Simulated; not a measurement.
Spectroscopic constants of AlF, closed-shell singlet (the spin of the measured ground state).

D_e counts from the fitted minimum to each atom's lowest state at the same level, without counterpoise. The singlet is restricted.

Correlated levels freeze the cores.

Programs: an electronic-structure code (Gaussian orbitals). Values without a source in brackets are computed.

Question: Give the bond energy D_e at the level BHLYP/def2-TZVPP.

Answer: 633 kJ/mol

Question: Predict the bond energy D_e from CCSD/def2-TZVPP.

Answer: 647 kJ/mol

Question: Give the bond energy D_e at the level PBE/def2-TZVPP.

Answer: 680 kJ/mol

The program is a code for electronic structure.
